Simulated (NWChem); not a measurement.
Two isomers of CH4Cl2OSi, each optimised at B3LYP/6-31G* with NWChem. Flexible species stand in one conformer each, which need not be the lowest. Pople sets run with spherical d functions.

A: OC[SiH](Cl)Cl
B: CO[SiH](Cl)Cl

Q: Which is lower in energy, by how much, and how do their other properties compare?

A: B is lower by 31.0 kcal/mol in electronic energy; with zero-point energies, B − A = -30.2 kcal/mol.
```json
[
 {"": "highest occupied level (eV)", "A": "-7.94", "B": "-8.62"},
 {"": "orbital gap (eV)", "A": "7.95", "B": "8.89"},
 {"": "dipole (D)", "A": "3.05", "B": "2.77"},
 {"": "highest harmonic frequency (cm⁻¹)", "A": "3737", "B": "3153"},
 {"": "zero-point energy (kcal/mol)", "A": "34.0", "B": "34.8"}
]
```
